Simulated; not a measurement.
# Sn_Nb in Li2NbOF5 (Cm): charge-transition levels and formation energies

Aim: at which Fermi levels does Sn_Nb in Li2NbOF5 (Cm) change its charge? The model is a cell of 36 host atoms with 1 Nb taken out and 1 Sn put in.

Main program and level: unnamed code; place-levels on r2SCAN runs: charge-transition levels and formation energies with image-charge correction and potential alignment at the atomic sites; PAW set soft_1.

## (1) Starting point

The cell holds 36 atoms: 8 Li, 3 Nb, 1 Sn, 4 O and 20 F. Its edges and angles: a = 9.687 Å, b = 6.678 Å, c = 9.876 Å, α = 68.5°, β = 40.5°, γ = 71.6°. It derives from Li2NbOF5 (space group Cm). Nearest the centre at fractional (0.497, 0.523, 0.503): Sn10 at 0.00 Å, O14 at 1.74 Å, F23 at 1.96 Å, F35 at 1.96 Å, F30 at 1.97 Å, F26 at 1.97 Å, F19 at 2.12 Å, F21 at 3.41 Å.

The host's dielectric constants go in as inputs: principal values (2.54, 2.58, 2.82) for the electrons alone, principal values (8.52, 8.70, 12.36) with the ions, computed on the host (DFPT, PBEsol, on the r2SCAN cell), and a cell off the functional's own equilibrium shifts the ionic part.

The cell's shortest repeat is 6.7 Å.

## (2) What was run first

Levels follow from differences of total energies between charge states, each relaxed by itself.

Each atom starts 0.08 Å or so off its site in a random direction: a symmetric start keeps its symmetry, and would miss off-centre moves and Jahn–Teller distortions. Forces are taken at one point at (¼, ¼, ¼). The cell holds 1 electron more than the neutral one, with a uniform background that keeps it neutral on the whole.

The sampling was tested on the host first: at the k-points planned (1x1x1 shifted 0.25 0.25 0.25) its energy lies -0.001 eV an atom from the dense-mesh value, under the bound of 0.02 eV set for this test; that bounds the host's error, not the defect's.

One of the inputs; charge, spin and start change from state to state.

qm1.relax/input.yaml reads:

```yaml
crystal:
  lattice:
    - [-0.05848026, 8.54952124, 4.55453998]
    - [4.88619998, 0.0, 4.55184618]
    - [4.94468024, 8.54952124, -0.0026938]
  atoms:
    - { symbol: Li, position: [0.08023705, 0.42700584, 0.07916285] }
    - { symbol: Li, position: [0.08023705, 0.42700584, 0.57916285] }
    - { symbol: Li, position: [0.58023705, 0.92700584, 0.07916285] }
    - { symbol: Li, position: [0.58023705, 0.92700584, 0.57916285] }
    - { symbol: Li, position: [0.42083715, 0.08640575, 0.41976295] }
    - { symbol: Li, position: [0.42083715, 0.08640575, 0.91976295] }
    - { symbol: Li, position: [0.92083715, 0.58640575, 0.41976295] }
    - { symbol: Li, position: [0.92083715, 0.58640575, 0.91976295] }
    - { symbol: Nb, position: [0.49733756, 0.52331323, 0.00266244] }
    - { symbol: Nb, position: [0.49733756, 0.52331323, 0.50266244] }
    - { symbol: Nb, position: [0.99733756, 0.02331323, 0.00266244] }
    - { symbol: Nb, position: [0.99733756, 0.02331323, 0.50266244] }
    - { symbol: O, position: [0.46770606, 0.77951057, 0.03229394] }
    - { symbol: O, position: [0.46770606, 0.77951057, 0.53229394] }
    - { symbol: O, position: [0.96770606, 0.27951057, 0.03229394] }
    - { symbol: O, position: [0.96770606, 0.27951057, 0.53229394] }
    - { symbol: F, position: [0.03215729, 0.71094216, 0.46784271] }
    - { symbol: F, position: [0.03215729, 0.71094216, 0.96784271] }
    - { symbol: F, position: [0.53215729, 0.21094216, 0.46784271] }
    - { symbol: F, position: [0.53215729, 0.21094216, 0.96784271] }
    - { symbol: F, position: [0.28484956, 0.95683959, 0.37661912] }
    - { symbol: F, position: [0.28484956, 0.95683959, 0.87661912] }
    - { symbol: F, position: [0.78484956, 0.45683959, 0.37661912] }
    - { symbol: F, position: [0.78484956, 0.45683959, 0.87661912] }
    - { symbol: F, position: [0.37736091, 0.36822761, 0.28385096] }
    - { symbol: F, position: [0.37736091, 0.36822761, 0.78385096] }
    - { symbol: F, position: [0.87736091, 0.86822761, 0.28385096] }
    - { symbol: F, position: [0.87736091, 0.86822761, 0.78385096] }
    - { symbol: F, position: [0.21614904, 0.52943949, 0.12263909] }
    - { symbol: F, position: [0.21614904, 0.52943949, 0.62263909] }
    - { symbol: F, position: [0.71614904, 0.02943949, 0.12263909] }
    - { symbol: F, position: [0.71614904, 0.02943949, 0.62263909] }
    - { symbol: F, position: [0.12338088, 0.11830827, 0.21515044] }
    - { symbol: F, position: [0.12338088, 0.11830827, 0.71515044] }
    - { symbol: F, position: [0.62338088, 0.61830827, 0.21515044] }
    - { symbol: F, position: [0.62338088, 0.61830827, 0.71515044] }
  supercell: [1, 1, 1]
  defects: [{ substitution: { at: 9, symbol: Sn } }]
total_charge: -1
basis:
  ecutwfc: 500
  xc_grid: 2
hamiltonian:
  xc: r2scan
  pseudopotentials: { kind: paw, paw: { folder: soft_1 } }
kpoints:
  mp_grid: { grid: [1, 1, 1], shift: [0.25, 0.25, 0.25] }
scf:
  occupations: { method: fixed }
  max_iter: 80
output:
  forces: true
  charged_corrections:
    epsilon: [[2.72, 0.0, 0.12], [0.0, 2.54, 0.0], [0.12, 0.0, 2.68]]
    static_epsilon: [[9.45, 0.0, -1.48], [0.0, 8.52, 0.0], [-1.48, 0.0, 11.61]]
relax:
  f_tol: 0.01
  max_steps: 80
  random_displacement: { amplitude: 0.08, seed: 2017 }
checkpoint:
  write: "../qm1.relax.run"
  compress: false
  write_wavefunctions: true
  write_every: 100000
```

The run is started by

```console
> dft run input.yaml --threads 4 --pin off --max-ram 15073MiB --backend cpu --events-out ev --progress --plain --runs-dir out
```

The relaxed structure is kept and the sampling changed to a 2×2×2 shifted mesh.

The run of this state that the levels use, under r2SCAN:

qm1.point/input.yaml reads:

```yaml
crystal:
  checkpoint: "../qm1.relax.run"
  host: checkpoint
total_charge: -1
basis:
  ecutwfc: 500
  xc_grid: 2
hamiltonian:
  xc: r2scan
  pseudopotentials: { kind: paw, paw: { folder: soft_1 } }
kpoints:
  mp_grid: { grid: [2, 2, 2], shift: [0.5, 0.5, 0.5] }
scf:
  occupations: { method: fermi_dirac, width: 0.01 }
  max_iter: 80
output:
  forces: true
  eigenvalues: true
  charged_corrections:
    epsilon: [[2.72, 0.0, 0.12], [0.0, 2.54, 0.0], [0.12, 0.0, 2.68]]
    static_epsilon: [[9.45, 0.0, -1.48], [0.0, 8.52, 0.0], [-1.48, 0.0, 11.61]]
    defect_position: [0.497338, 0.523313, 0.502662]
  eigenstates: { localisation: true }
  populations: true
  band_densities: [{ bands: [v1, v1] }, { bands: [c1, c1] }]
  write_density: true
  write_potential: true
  volumetric_format: npy
checkpoint:
  read: "../qm1.relax.run"
  write: "../qm1.point.run"
  compress: false
  write_wavefunctions: false
  write_every: 100000
```

Relaxations under r2SCAN at one point at (¼, ¼, ¼); times on 4 threads of Arm Neoverse V2, shared host:

```csv
charge,moment (μB),occupations,outcome,steps,largest displacement against the far atoms (Å),time
−1,0,fixed,converged,8,0.17,42 s
0,1,fixed,converged,8,0.18,93 s
```

Single points under r2SCAN at a 2×2×2 shifted mesh; times on 4 threads of Arm Neoverse V2, shared host:

```csv
charge,moment (μB),occupations,outcome,time
−1,0,fermi-dirac,converged,19 s
0,1,fermi-dirac,converged,45 s
```

Distances (Å) from Sn10 to the nearest atoms after relaxation with r2SCAN:

```csv
charge,moment (μB),1.,2.,3.,4.,5.,6.
−1,0,O 1.88,F 2.01,F 2.05,F 2.05,F 2.05,F 2.05
0,1,F 1.98,F 1.99,F 1.99,F 1.99,F 1.99,O 2.03
```

## (3) place-levels, r2SCAN, a 2×2×2 shifted mesh

A charged cell interacts with its images and the background, and its potential has another zero than the host's. place-levels removes the first by a point-charge model, screened by the static dielectric constant since the ions have relaxed around the charge, and the second by comparing potentials at atoms far from the defect.

The host is a run of the defect-free crystal in the same cutoffs, grids and k-points, so that basis and sampling errors cancel in part in the differences. Its band edges come from a run of the primitive cell that searches the zone for them. Chemical potentials are energies per atom of Nb (bcc) and Sn (alpha-Sn (diamond)), run with the same functional and cutoff.

levels.point.yaml reads:

```yaml
host:
  run: host.point.run
  levels_from: { run: edges.point.run }
states: [qm1.point.run, q0_M1.point.run]
geometry_from:
  qm1.point.run: qm1.relax.run
  q0_M1.point.run: q0_M1.relax.run
  host.point.run: host.relax.run
chemical_potentials:
  Nb:
    energy: -4563.656891
    dataset: "<sha256 of the dataset>"
  Sn:
    energy: -6038.703821
    dataset: <sha256 of the dataset>
epsilon:
  - [2.72, 0.0, 0.12]
  - [0.0, 2.54, 0.0]
  - [0.12, 0.0, 2.68]
static_epsilon:
  - [9.45, 0.0, -1.48]
  - [0.0, 8.52, 0.0]
  - [-1.48, 0.0, 11.61]
vertical:
  - { from: qm1.point.run, to: qm1.point_neutral.run }
```

The run is started by

```console
> dft place-levels levels.point.yaml -- --threads 4 --pin off --max-ram 15073MiB
```

Numbers of over 12 decimals in the logs are rounded to 6 here.

The log of the run:

```text
[... repeated set-up lines and file paths are left out, and long positions are rounded to six places ...]
(0/-1) 2.457 eV above the valence edge, 2.354 eV under the conduction edge
formation energy of charge 0: +5.990 eV with the Fermi level at the valence edge
formation energy of charge -1: +8.447 eV with the Fermi level at the valence edge
vertical -1 to 0: no energy, since no alignment is typed
  the change from vertical[0].from (qm1.point.run) to vertical[0].to (qm1.point_neutral.run): by its potential at epsilon [[2.72, 0, 0.12], [0, 2.54, 0], [0.12, 0, 2.68]] it stands at 0.474 0.767 0.525, with an rms radius of about 1.0 Å (0.6 0.4 0.6 Å across [...]
  edges by r2scan of host.levels_from (edges.point.run), its mesh sampled to repeats of 27.33 Å (the valence edge +0.072 eV and the conduction edge -0.018 eV from those of the host's own run), gap 4.811 eV; the host is sampled to repeats of 13.54 Å
  the defect's cells are sampled to repeats of 13.54 Å, like sampling
  charge 0: +0.000 eV for its dipole among its images, +0.000 omitted
  charge -1: -39877.5644 eV with its correction of +0.312 eV, at epsilon [[9.45, 0, -1.48], [0, 8.52, 0], [-1.48, 0, 11.61]], aligned at sites: -0.0350 eV, mean over 29 atomic sites at or beyond 3.34 Å from the host's site at [0.4971, 0.5232, 0.5029] by the [...]
  of states[1] (q0_M1.point.run): its alignment with the host at atomic sites is doubtful: the mean over the far sites moves by -0.0518 eV from their farther parts to their nearer, more than 0.05 eV. [...]
  of states[0] (qm1.point.run): its alignment with the host at atomic sites is doubtful: the mean over the far sites moves by +0.0655 eV from their farther parts to their nearer, more than 0.05 eV. [...]
  of vertical[0].from (qm1.point.run): its displacements don't fall off away from the defect: farther atoms stand 0.074 Å off the host's places. [...]
  of vertical[0].to (qm1.point_neutral.run): its displacements don't fall off away from the defect: farther atoms stand 0.074 Å off the host's places. [...]
```

The job ended after 0.18 s (4 threads of Arm Neoverse V2, shared host).

Under r2SCAN the gap is 4.81 eV, (0/−1) 2.46 eV.

Levels between the charges placed, in eV above the valence top:

```csv
,gap (eV),(0/−1)
r2SCAN,4.81,2.46
```

Corrections by state:

```csv
charge,moment (μB),image terms and alignment (eV),band filling (eV),ε used,"over the lowest of its charge, as the program ranks them, band filling apart (eV)"
0,1.0,0.000,-,-,0.000
−1,0.0,0.312,-,"principal values (8.52, 8.70, 12.36)",0.000
```

The charged structures listed were also run neutral, and place-levels reads from each pair, by the potential or the spins, how wide the charge is by which they differ; that can be the carrier of either run.

```csv
charge,rms radius (Å),spread where it is widest against the cell (Å),wide from (Å),reading
−1,1.0,0.64,1.09,narrow
```

The neutral runs of these pairs need not share the spin of the lowest neutral state, and very wide values only mean spread over the cell.

From the program's caveats on the states, each cut to its opening words:

- charge 0 (1 μB): its alignment with the host at atomic sites is doubtful: the mean over the far sites moves by -0.0518 eV from their farther parts to their nearer, more than [...]
- charge 0 (1 μB): flagged: stability check not made
- charge −1: its alignment with the host at atomic sites is doubtful: the mean over the far sites moves by +0.0655 eV from their farther parts to their nearer, more than [...]
- charge −1: the far atoms show a dipole or second moment of the defect's charge, for which the correction takes or leaves out 0.073 eV: further moments aren't read, and [...]
- charge −1: its displacements don't fall off away from the defect: farther atoms stand 0.074 Å off the host's places

Chemical potentials of the elements' reference phases, run alike. Formation energy by charge state (elemental references; gap 4.81 eV):

```csv
charge,at valence top (eV),at conduction bottom (eV),correction included (eV)
0,5.99,5.99,0.00
−1,8.45,3.64,0.31
```

Fermi level (eV), lowest formation energy (eV) and a bar from the least value:
```
     0.00       5.99 ##############################
     0.44       5.99 ##############################
     0.87       5.99 ##############################
     1.31       5.99 ##############################
     1.75       5.99 ##############################
     2.18       5.99 ##############################
     2.63       5.82 ############################
     3.06       5.38 ######################
     3.50       4.95 #################
     3.94       4.51 ###########
     4.37       4.07 ######
     4.81       3.64
```

## (4) Effect of the sampling

The relaxations' own energies give the levels at their sampling, for comparison.

levels.relax_mesh.yaml reads:

```yaml
host:
  run: host.relax.run
  levels_from: { run: edges.relax.run }
states: [qm1.relax.run, q0_M1.relax.run]
chemical_potentials:
  Nb:
    energy: -4563.656891
    dataset: "<sha256 of the dataset>"
  Sn:
    energy: -6038.703821
    dataset: <sha256 of the dataset>
```

The run is started by

```console
> dft place-levels levels.relax_mesh.yaml -- --threads 4 --pin off --max-ram 15073MiB
```

The log of the run:

```text
(0/-1) 2.486 eV above the valence edge, 2.325 eV under the conduction edge
formation energy of charge 0: +5.970 eV with the Fermi level at the valence edge
formation energy of charge -1: +8.456 eV with the Fermi level at the valence edge
  edges by r2scan of host.levels_from (edges.relax.run), its mesh sampled to repeats of 27.33 Å (the valence edge +0.069 eV and the conduction edge -0.024 eV from those of the host's own run), gap 4.811 eV; the host is sampled to repeats of 6.77 Å
[... the lines on each state left out ...]
```

Wall time 0.09 s (4 threads).

Levels between neighbouring charges, in eV above the valence top:

```csv
,gap (eV),(0/−1)
"one point at (¼, ¼, ¼)",4.81,2.49
a 2×2×2 shifted mesh,4.81,2.46
```

Going from one point at (¼, ¼, ¼) to a 2×2×2 shifted mesh moves the levels that carry no band-filling term by up to 0.03 eV and formation energies against the elements by up to 0.02 eV.

## (5) Levels against the band edges, r2SCAN, smearing width 0.2

The energy is taken again at a 2×2×2 shifted mesh, on the same structure.

qm1.s0/input.yaml reads:

```yaml
crystal:
  checkpoint: "../qm1.relax.run"
  host: checkpoint
total_charge: -1
basis:
  ecutwfc: 500
  xc_grid: 2
hamiltonian:
  xc: r2scan
  pseudopotentials: { kind: paw, paw: { folder: soft_1 } }
kpoints:
  mp_grid: { grid: [2, 2, 2], shift: [0.5, 0.5, 0.5] }
scf:
  occupations: { method: fermi_dirac, width: 0.2 }
  max_iter: 80
output:
  forces: true
  eigenvalues: true
  charged_corrections:
    epsilon: [[2.72, 0.0, 0.12], [0.0, 2.54, 0.0], [0.12, 0.0, 2.68]]
    static_epsilon: [[9.45, 0.0, -1.48], [0.0, 8.52, 0.0], [-1.48, 0.0, 11.61]]
    defect_position: [0.497338, 0.523313, 0.502662]
checkpoint:
  write: "../qm1.s0.run"
  compress: false
  write_wavefunctions: false
  write_every: 100000
```

Wall time 22 s (4 threads); peak memory 1.9 GiB; 85 s of CPU time.

levels.s0.yaml reads:

```yaml
host:
  run: host.s0.run
  levels_from: { run: edges.s0.run }
states: [qm1.s0.run, q0_M1.s0.run]
geometry_from:
  qm1.s0.run: qm1.relax.run
  q0_M1.s0.run: q0_M1.relax.run
  host.s0.run: host.relax.run
```

The run is started by

```console
> dft place-levels levels.s0.yaml -- --threads 4 --pin off --max-ram 15073MiB
```

The log of the run:

```text
(0/-1) 2.454 eV above the valence edge, 2.357 eV under the conduction edge
  edges by r2scan of host.levels_from (edges.s0.run), its mesh sampled to repeats of 27.33 Å (the valence edge +0.072 eV and the conduction edge -0.018 eV from those of the host's own run), gap 4.811 eV; the host is sampled to repeats of 13.54 Å
[... the lines on each state left out ...]
```

The job ended after 0.14 s (4 threads).

Under r2SCAN the gap is 4.81 eV, (0/−1) 2.45 eV.

## (6) place-levels, r2SCAN, accuracy low

qm1.s1/input.yaml, as its differences from qm1.s0/input.yaml of step 5:

```diff
@@ -13,3 +13,3 @@
 scf:
-  occupations: { method: fermi_dirac, width: 0.2 }
+  occupations: { method: fermi_dirac, width: 0.01 }
   max_iter: 80
@@ -22,4 +22,5 @@
     defect_position: [0.497338, 0.523313, 0.502662]
+accuracy: low
 checkpoint:
-  write: "../qm1.s0.run"
+  write: "../qm1.s1.run"
   compress: false
```

Elapsed: 20 s, on 4 threads; peak memory 1.9 GiB.

levels.s1.yaml reads:

```yaml
host:
  run: host.s1.run
  levels_from: { run: edges.s1.run }
states: [qm1.s1.run, q0_M1.s1.run]
geometry_from:
  qm1.s1.run: qm1.relax.run
  q0_M1.s1.run: q0_M1.relax.run
  host.s1.run: host.relax.run
```

The run is started by

```console
> dft place-levels levels.s1.yaml -- --threads 4 --pin off --max-ram 15073MiB
```

The log of the run:

```text
(0/-1) 2.457 eV above the valence edge, 2.354 eV under the conduction edge
[...]
[... the lines on each state left out ...]
```

Run time: 0.14 s. Hardware: 4 threads.

Under r2SCAN the gap is 4.81 eV, (0/−1) 2.46 eV; the stage before (r2SCAN) gave a gap of 4.81 eV and levels within 0.00 eV of these.

(Part 1 of 2 ends here.)

[Logs are printed without paths, hosts, clocks, repeated set-up lines and the standing remarks that a program may print on its own settings, such as how far it seeks lower states.]

[Hosts, paths, dates, database ids (printed as entryN), source tags and the programs' standing remarks are cut or masked in the printed files.]

[Where a table of states has a column of steps, it counts the stored structures, which are thinned; the runs took as many ionic steps or more.]

[A defect's name tells the site on which it was built; relaxed atoms can leave that site.]

[For some hosts the program warned that the k-mesh of the response run may be too coarse for force constants and the static dielectric constant; such warnings are not shown here.]
